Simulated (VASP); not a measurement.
# TlRu with vdW-DF-cx: from relaxation to properties, part 2 of 5

What structure does TlRu take at this level, and what are its properties? The cell is invented: other elements were put on sites of a known structure type. It may not be a known or stable phase.

VASP 6.6.1; vdW-DF-cx; plane waves and PAW (Tl_d, Ru_pv); invented cell.

Still holding for the runs below: This run has no spin polarisation. Its electron count is odd, so without a moment it is a metal by construction. The k-mesh is coarse for a metal.

So far. Step 2 (Full relaxation (vdW-DF-cx)): It ends with forces that vanish by symmetry and a pressure of -0.03 GPa. The relaxed cell has a = 3.100, c = 4.275 Å (conventional setting).

### Step 3. Second relaxation

A relaxation keeps the plane waves of the cell it began with, so it is repeated from the new cell, on a basis made for it. The mesh changes with the cell too.

Contents of INCAR:

```
SYSTEM = TlRu
PREC = Accurate
ENCUT = 400
EDIFF = 1E-06
NELM = 100
ISMEAR = 1
SIGMA = 0.2
LREAL = .FALSE.
ALGO = Normal
GGA = CX
AGGAC = 0
LUSE_VDW = .TRUE.
LASPH = .TRUE.
LORBIT = 11
LWAVE = .FALSE.
LCHARG = .FALSE.
IBRION = 2
NSW = 60
ISIF = 3
EDIFFG = -0.01
```

Contents of POSCAR:

```
TlRu
1.0
    3.1000235867      0.0000000000      0.0000000000
   -1.5500117934      2.6846991799      0.0000000000
    0.0000000000      0.0000000000      4.2749000943
Tl Ru
1 1
Direct
    0.0000000000      0.0000000000      0.5000000000
    0.6666666700      0.3333333300      0.0000000000
```

Contents of KPOINTS:

```
Automatic mesh
0
Gamma
8 8 5
0 0 0
```

The projector-augmented-wave data sets are Tl_d and Ru_pv (PBE family, release 64).

Run with:

```sh
$ mpirun -np 1 vasp_std
```

What it wrote:

```text
[banner, memory and clock lines left out]
running    1 mpi-ranks, on    1 nodes
 distrk:  each k-point on    1 cores,    1 groups
 distr:  one band on    1 cores,    1 groups

 POSCAR found type information on POSCAR TlRu
 POSCAR found :  2 types and       2 ions
 [... a notice as in an earlier step ...]

 [... a notice as in an earlier step ...]

 LDA part: xc-table for (Slater+PW92), standard interpolation
 POSCAR, INCAR and KPOINTS ok, starting setup
 FFT: planning ... GRIDC
 FFT: planning ... GRID_SOFT
 FFT: planning ... GRID
 WAVECAR not read
 entering main loop
       N       E                     dE             d eps       ncg     rms          rms(c)
DAV:   1     0.179365058891E+03    0.17937E+03   -0.14530E+04  1044   0.133E+03
DAV:   2    -0.191626326550E+01   -0.18128E+03   -0.17946E+03  1064   0.374E+02
DAV:   3    -0.499623583720E+01   -0.30800E+01   -0.30606E+01  1198   0.500E+01
DAV:   4    -0.501449109734E+01   -0.18255E-01   -0.18236E-01  1158   0.382E+00
DAV:   5    -0.501479626617E+01   -0.30517E-03   -0.30515E-03  1168   0.487E-01    0.128E+01
DAV:   6    -0.460773508057E+01    0.40706E+00   -0.17023E+00  1054   0.108E+01    0.619E+00
DAV:   7    -0.454123618442E+01    0.66499E-01   -0.63383E-01  1046   0.531E+00    0.433E+00
DAV:   8    -0.451843561558E+01    0.22801E-01   -0.17047E-01  1076   0.302E+00    0.901E-01
DAV:   9    -0.451623512871E+01    0.22005E-02   -0.11725E-02  1115   0.109E+00    0.924E-02
DAV:  10    -0.451619539985E+01    0.39729E-04   -0.23550E-04  1159   0.120E-01    0.433E-02
DAV:  11    -0.451619384093E+01    0.15589E-05   -0.23009E-05  1150   0.458E-02    0.691E-03
DAV:  12    -0.451619374397E+01    0.96951E-07   -0.11349E-06   809   0.846E-03
   1 F= -.45161937E+01 E0= -.45182372E+01  d E =-.451619E+01
 curvature:   0.00 expect dE= 0.000E+00 dE for cont linesearch  0.000E+00
 trial: gam= 0.00000 g(F)=  0.114E-43 g(S)=  0.563E-02 ort = 0.000E+00 (trialstep = 0.100E+01)
 search vector abs. value=  0.563E-02
 bond charge predicted
       N       E                     dE             d eps       ncg     rms          rms(c)
DAV:   1    -0.455180079169E+01   -0.35607E-01   -0.14095E+00  1040   0.103E+01    0.107E+00
DAV:   2    -0.452654816630E+01    0.25253E-01   -0.32086E-02  1045   0.146E+00    0.473E-01
DAV:   3    -0.451992469818E+01    0.66235E-02   -0.17551E-02  1178   0.882E-01    0.164E-01
DAV:   4    -0.451967196048E+01    0.25274E-03   -0.17957E-03  1116   0.307E-01    0.798E-02
DAV:   5    -0.451961682842E+01    0.55132E-04   -0.13546E-04  1093   0.967E-02    0.289E-02
DAV:   6    -0.451961626024E+01    0.56818E-06   -0.15202E-05  1204   0.326E-02    0.673E-03
DAV:   7    -0.451961623625E+01    0.23985E-07   -0.90867E-07   579   0.651E-03
   2 F= -.45196162E+01 E0= -.45214242E+01  d E =-.342249E-02
[...]
3 F= -.45197806E+01 E0= -.45215119E+01  d E =-.358690E-02
[...]
4 F= -.45193644E+01 E0= -.45209451E+01  d E =0.416241E-03
 trial-energy change:    0.000416  1 .order    0.000437   -0.002113    0.002986
 step:   0.4422(harm=  0.4360)  dis= 0.00000  next Energy=    -4.520226 (dE=-0.445E-03)
 bond charge predicted
       N       E                     dE             d eps       ncg     rms          rms(c)
DAV:   1    -0.454629215616E+01   -0.26928E-01   -0.52711E-01  1029   0.752E+00    0.113E+00
DAV:   2    -0.452571232111E+01    0.20580E-01   -0.23222E-01  1032   0.325E+00    0.481E-01
DAV:   3    -0.452071980504E+01    0.49925E-02   -0.33189E-02  1029   0.124E+00    0.203E-01
DAV:   4    -0.452025155124E+01    0.46825E-03   -0.19676E-03  1069   0.409E-01    0.134E-01
DAV:   5    -0.452023505728E+01    0.16494E-04   -0.17255E-04  1115   0.945E-02    0.139E-02
DAV:   6    -0.452023202989E+01    0.30274E-05   -0.29350E-05  1124   0.421E-02    0.715E-03
DAV:   7    -0.452023198287E+01    0.47018E-07   -0.12375E-06   638   0.929E-03
   5 F= -.45202320E+01 E0= -.45219009E+01  d E =-.451343E-03
 curvature:  -0.30 expect dE=-0.448E-08 dE for cont linesearch -0.429E-08
 trial: gam=-0.00259 g(F)=  0.500E-43 g(S)=  0.151E-07 ort = 0.629E-05 (trialstep = 0.930E+00)
 search vector abs. value=  0.933E-09
 reached required accuracy - stopping structural energy minimisation
```

Run time: 87 s. Hardware: 1 MPI rank of Intel Xeon Platinum 8488C (Sapphire Rapids), shared host; peak memory 0.26 GiB.

From OUTCAR (step 3):

```text
  LATTYP: Found a hexagonal cell.
 ALAT       =     3.1000235867
 C/A-ratio  =     1.3789895382

The static configuration has the point symmetry D_3h.

 Found     30 irreducible k-points:

   k-points           NKPTS =     30   k-points in BZ     NKDIM =     30   number of bands    NBANDS=     17

   dimension x,y,z NGX =    20 NGY =   20 NGZ =   28
   dimension x,y,z NGXF=    40 NGYF=   40 NGZF=   56

   ENCUT  =  400.0 eV  29.40 Ry    5.42 a.u.   5.06  5.06  6.97*2*pi/ulx,y,z

   NELECT =      27.0000    total number of electrons

 E-fermi :  10.2386

 k-point     1 :       0.0000    0.0000    0.0000
  band No.  band energies     occupation
    ...
     11       8.7652      2.00000
     12       8.7652      2.00000
     13       9.5287      2.00001
     14      10.1492      1.67907
     15      10.1492      1.67907
     16      15.1055      0.00000
     17      22.1539      0.00000

 k-point     2 :       0.1250    0.0000    0.0000
  band No.  band energies     occupation
    ...
     10       7.5160      2.00000
     11       8.5839      2.00000
     12       8.6198      2.00000
     13       9.0326      2.00000
     14      10.1339      1.76522
     15      11.5240     -0.00000
     16      15.0777      0.00000
     17      20.1206      0.00000

Total vdW correction in eV:      3.9624342

  Total       -0.0005500     -0.0005500     -0.0001517      0.0000000      0.0000000     -0.0000000
  in kB       -0.0248373     -0.0248373     -0.0068504      0.0000000      0.0000000     -0.0000000
  external PRESSURE =      -0.0188416 kB  Pullay stress =       0.0000000 kB

  energy-cutoff  :      400.00
  volume of cell :       35.48
      direct lattice vectors                 reciprocal lattice vectors
     3.076009970  0.000000000  0.000000000     0.325096476  0.187694538  0.000000000
    -1.538004985  2.663902778  0.000000000    -0.000000000  0.375389075  0.000000000
    -0.000000000 -0.000000000  4.329412968     0.000000000 -0.000000000  0.230978197

 POSITION                                       TOTAL-FORCE (eV/Angst)
 -----------------------------------------------------------------------------------
     -0.00000     -0.00000      2.16471         0.000000     -0.000000      0.000000
      1.53801      0.88797      0.00000        -0.000000      0.000000      0.000000
 -----------------------------------------------------------------------------------
    total drift:                               -0.000016      0.000009     -0.000000

  FREE ENERGIE OF THE ION-ELECTRON SYSTEM (eV)
  ---------------------------------------------------
  free  energy   TOTEN  =        -4.5202319829 eV

  energy  without entropy=       -4.5252388829  energy(sigma->0) =       -4.52190095

Total vdW correction in eV:      3.9624282

 total charge
# of ion       s       p       d       tot
------------------------------------------
    1        1.024   0.739   9.694  11.456
    2        0.266   6.161   6.070  12.498
--------------------------------------------------
tot          1.290   6.900  15.764  23.954

[... 2 parts as in an earlier step ...]

[... 7 further parts left out ...]
```

CONTCAR:

```
TlRu
   1.00000000000000
     3.0760099703171480    0.0000000000004453    0.0000000000000000
    -1.5380049852078008    2.6639027780410385    0.0000000000000000
    -0.0000000000000000   -0.0000000000000000    4.3294129684273788
  Tl              Ru
     1     1
Direct
     0.0000000000000000    0.0000000000000000    0.5000000000000000
     0.6666666699999979    0.3333333300000021    0.0000000000000000
```

Step by step:

| step | energy less that of the first step (eV) | largest force (eV/Å) | pressure (GPa) | volume (Å³) |
| --- | --- | --- | --- | --- |
| 1 | 0.0000 | 0.0000 | 0.11 | 35.58 |
| 2 | -0.0034 | 0.0000 | -0.57 | 35.64 |
| 3 | -0.0036 | 0.0000 | -0.75 | 35.66 |
| 4 | -0.0032 | 0.0000 | 1.06 | 35.23 |
| 5 | -0.0040 | 0.0000 | 0.00 | 35.48 |

| conventional cell, symmetrised | before | after | change |
| --- | --- | --- | --- |
| a (Å) | 3.100 | 3.076 | -0.8 % |
| b (Å) | 3.100 | 3.076 | -0.8 % |
| c (Å) | 4.275 | 4.329 | +1.3 % |
| volume (Å³/atom) | 17.79 | 17.74 | -0.3 % |

Final coordinates:

```
Tl Ru
1.0
     3.07601    0.00000    0.00000
    -1.53800    2.66390    0.00000
     0.00000    0.00000    4.32941
Tl Ru
1 1
Direct
  0.00000 0.00000 0.50000
  0.66667 0.33333 0.00000
```

Numbers from this step:

| Item | Value |
| --- | --- |
| irreducible k-points | 30 |
| free energy (TOTEN) | -4.520 eV |
| energy at zero smearing | -4.522 eV |
| Fermi energy | 10.24 eV |
| pressure | -0.001884 GPa |
| SCF cycles over all ionic steps | 39 |

It ends with forces that vanish by symmetry and a pressure of 0.00 GPa.

### Step 4. Density, ELF and potential (vdW-DF-cx)

A single point on the relaxed cell gives a clean self-consistent state, with density, ELF and potential written out.

Changes to INCAR since step 3:

```diff
@@ -15,6 +15,5 @@
 LWAVE = .FALSE.
-LCHARG = .FALSE.
-IBRION = 2
-NSW = 60
-ISIF = 3
-EDIFFG = -0.01
+LCHARG = .TRUE.
+ISIF = 2
+LELF = .TRUE.
+LVHAR = .TRUE.
```

Contents of POSCAR:

```
TlRu
1.0
    3.0760099703      0.0000000000      0.0000000000
   -1.5380049852      2.6639027780      0.0000000000
    0.0000000000      0.0000000000      4.3294129684
Tl Ru
1 1
Direct
    0.0000000000      0.0000000000      0.5000000000
    0.6666666700      0.3333333300      0.0000000000
```

KPOINTS is that of step 3.

Run with:

```sh
$ mpirun -np 1 vasp_std
```

What it wrote:

```text
[... set-up lines as in an earlier step ...]
 entering main loop
       N       E                     dE             d eps       ncg     rms          rms(c)
DAV:   1     0.175253678109E+03    0.17525E+03   -0.14388E+04  1044   0.133E+03
DAV:   2    -0.217089830128E+01   -0.17742E+03   -0.17548E+03  1091   0.367E+02
DAV:   3    -0.501280837362E+01   -0.28419E+01   -0.28265E+01  1164   0.483E+01
DAV:   4    -0.502954726174E+01   -0.16739E-01   -0.16736E-01  1176   0.373E+00
DAV:   5    -0.502985276504E+01   -0.30550E-03   -0.30550E-03  1191   0.472E-01    0.127E+01
DAV:   6    -0.461389421702E+01    0.41596E+00   -0.16755E+00  1046   0.108E+01    0.620E+00
DAV:   7    -0.454600310920E+01    0.67891E-01   -0.64312E-01  1044   0.528E+00    0.432E+00
DAV:   8    -0.452228755383E+01    0.23716E-01   -0.17751E-01  1060   0.306E+00    0.932E-01
DAV:   9    -0.452001868182E+01    0.22689E-02   -0.11941E-02  1112   0.110E+00    0.942E-02
DAV:  10    -0.451997480129E+01    0.43881E-04   -0.23962E-04  1136   0.121E-01    0.449E-02
DAV:  11    -0.451997134296E+01    0.34583E-05   -0.26296E-05  1168   0.486E-02    0.657E-03
DAV:  12    -0.451997123180E+01    0.11116E-06   -0.11280E-06   762   0.884E-03
   1 F= -.45199712E+01 E0= -.45216395E+01  d E =0.500479E-02
```

Run time: 32 s. Hardware: 1 MPI rank; peak memory 0.26 GiB.

OUTCAR, selected parts (step 4):

```text
  LATTYP: Found a hexagonal cell.
 ALAT       =     3.0760099703
 C/A-ratio  =     1.4074768971

The static configuration has the point symmetry D_3h.

 Found     30 irreducible k-points:

   ENCUT  =  400.0 eV  29.40 Ry    5.42 a.u.   5.02  5.02  7.06*2*pi/ulx,y,z

   NELECT =      27.0000    total number of electrons

 E-fermi :  10.2387

 k-point     1 :       0.0000    0.0000    0.0000
  band No.  band energies     occupation
    ...
     11       8.7651      2.00000
     12       8.7651      2.00000
     13       9.5288      2.00001
     14      10.1493      1.67899
     15      10.1493      1.67899
     16      15.1057      0.00000
     17      22.4791      0.00000

 k-point     2 :       0.1250    0.0000    0.0000
  band No.  band energies     occupation
    ...
     10       7.5161      2.00000
     11       8.5838      2.00000
     12       8.6199      2.00000
     13       9.0325      2.00000
     14      10.1340      1.76525
     15      11.5241     -0.00000
     16      15.0778      0.00000
     17      20.1206      0.00000

Total vdW correction in eV:      3.9624203

  Total       -0.0142168     -0.0142168      0.0063867      0.0000000      0.0000000      0.0000000
  in kB       -0.6420642     -0.6420642      0.2884357      0.0000000      0.0000000      0.0000000
  external PRESSURE =      -0.3318976 kB  Pullay stress =       0.0000000 kB

  energy-cutoff  :      400.00
  volume of cell :       35.48
      direct lattice vectors                 reciprocal lattice vectors
     3.076009970  0.000000000  0.000000000     0.325096476  0.187694538  0.000000000
    -1.538004985  2.663902778  0.000000000     0.000000000  0.375389075  0.000000000
     0.000000000  0.000000000  4.329412968     0.000000000  0.000000000  0.230978197

 POSITION                                       TOTAL-FORCE (eV/Angst)
 -----------------------------------------------------------------------------------
      0.00000      0.00000      2.16471         0.000000      0.000000      0.000000
      1.53801      0.88797      0.00000        -0.000000      0.000000      0.000000
 -----------------------------------------------------------------------------------
    total drift:                               -0.000016      0.000009     -0.000000

  FREE ENERGIE OF THE ION-ELECTRON SYSTEM (eV)
  ---------------------------------------------------
  free  energy   TOTEN  =        -4.5199712318 eV

  energy  without entropy=       -4.5249760200  energy(sigma->0) =       -4.52163949

Total vdW correction in eV:      3.9624343

 total charge
# of ion       s       p       d       tot
------------------------------------------
    1        1.024   0.739   9.694  11.456
    2        0.266   6.161   6.071  12.498
--------------------------------------------------
tot          1.290   6.900  15.764  23.954

[... 3 parts as in an earlier step ...]

[... 7 further parts left out ...]
```

Numbers from this step:

* SCF cycles: 12
* pressure: -0.03319 GPa

Valence electrons inside each PAW sphere by angular momentum. Sphere charges, by row:

| atom | s (e) | p (e) | d (e) | tot (e) |
| --- | --- | --- | --- | --- |
| Tl1 | 1.024 | 0.739 | 9.694 | 11.46 |
| Ru2 | 0.266 | 6.161 | 6.071 | 12.5 |

ELF in the ac plane at fractional y = 0.000, with atoms of Tl within 0.2 Å of it. It is the smooth field of the valence electrons, not physical close to the nuclei.

Ten even steps from '_' (0.03) to '@' (0.49):
```
++++====--====++++++====--====++
++++==========++++++==========++
++++++======================++++
**++++++++==============++++++++
******++++++==========++++++****
%%%%##**++++==========++++**##%%
####%%%%##++==========++##%%%%##
::--++##%%**====--====**%%##++--
____::++%%##++------++##%%++::__
______--##%%++------++%%##--____
@@____::##%%**------**%%##::____
______--##%%++------++%%##--____
____::++%%##++------++##%%++::__
::--++##%%**====--====**%%##++--
####%%%%##++==========++##%%%%##
%%%%##**++++==========++++**##%%
******++++++==========++++++****
**++++++++==============++++++++
++++++======================++++
++++==========++++++==========++
++++====--====++++++====--====++
++====----====++++++====----====
```
Columns run along a (3.1 Å), rows up along c (4.3 Å). Atoms in or near the plane, at fractional coordinates: Tl at (0.00, 0.50).

Electrostatic potential energy in the ac plane at fractional y = 0.000, with atoms of Tl within 0.2 Å of it. With pseudopotentials it is smooth inside the atoms' cores, unlike the true potential.

Ten even steps from '_' (-78 eV) to '@' (2 eV):
```
@@@@@@@@@@%%####**####%%@@@@@@@@
@@@@@@@@@@@@%%######%%@@@@@@@@@@
@@@@@@@@@@@@@@%%%%%%@@@@@@@@@@@@
@@@@@@@@@@@@@@@@@@@@@@@@@@@@@@@@
@@@@@@@@@@@@@@@@@@@@@@@@@@@@@@@@
####%%@@@@@@@@@@@@@@@@@@@@@@%%##
==++++##%%@@@@@@@@@@@@@@%%##++++
..::--++##%%@@@@@@@@@@%%##++--::
____..--++%%@@@@@@@@@@%%++--..__
______::==##@@@@@@@@@@##==::____
______..==##@@@@@@@@@@##==..____
______::==##@@@@@@@@@@##==::____
____..--++%%@@@@@@@@@@%%++--..__
..::--++##%%@@@@@@@@@@%%##++--::
==++++##%%@@@@@@@@@@@@@@%%##++++
####%%@@@@@@@@@@@@@@@@@@@@@@%%##
@@@@@@@@@@@@@@@@@@@@@@@@@@@@@@@@
@@@@@@@@@@@@@@@@@@@@@@@@@@@@@@@@
@@@@@@@@@@@@@@%%%%%%@@@@@@@@@@@@
@@@@@@@@@@@@%%######%%@@@@@@@@@@
@@@@@@@@@@%%####**####%%@@@@@@@@
@@@@@@@@@@%%##******##%%@@@@@@@@
```
Columns run along a (3.1 Å; values clipped at the 3rd and 97th percentile), rows up along c (4.3 Å). Atoms in or near the plane, at fractional coordinates: Tl at (0.00, 0.50).

Valence density in the ac plane at fractional y = 0.000, with atoms of Tl within 0.2 Å of it. It is the smooth field of the valence electrons, not physical close to the nuclei.

Ten even steps from '0' (0.2 e/Å³) to '9' (7.6 e/Å³):
```
0000000000000000
0000000000000000
0000000000000000
0000000000000000
0000000000000000
0000000000000000
1110000000000011
3321000000000123
6542100000001245
8853100000001358
9864200000002468
8853100000001358
6542100000001245
3321000000000123
1110000000000011
0000000000000000
0000000000000000
0000000000000000
0000000000000000
0000000000000000
0000000000000000
0000000010000000
```
Columns run along a (3.1 Å), rows up along c (4.3 Å). Atoms in or near the plane, at fractional coordinates: Tl at (0.00, 0.50).

In this run the pressure is -0.03 GPa, small enough to go on.

[end of part 2 of 5]

[Lines on the potential files, build, host, timing and source positions are cut from VASP's logs without a mark.]

[Logs are printed without paths, hosts, clocks, repeated set-up lines and the standing remarks that a program may print on its own settings, such as how far it seeks lower states.]

[Hosts, paths, dates, database ids (printed as entryN), source tags and the programs' standing remarks are cut or masked in the printed files.]

[A measured line is paired with the nearest computed mode of its activity, which favours agreement.]

[In band tables of VASP the shares of atoms and orbitals are scaled to a sum of 1 inside the atoms' spheres.]
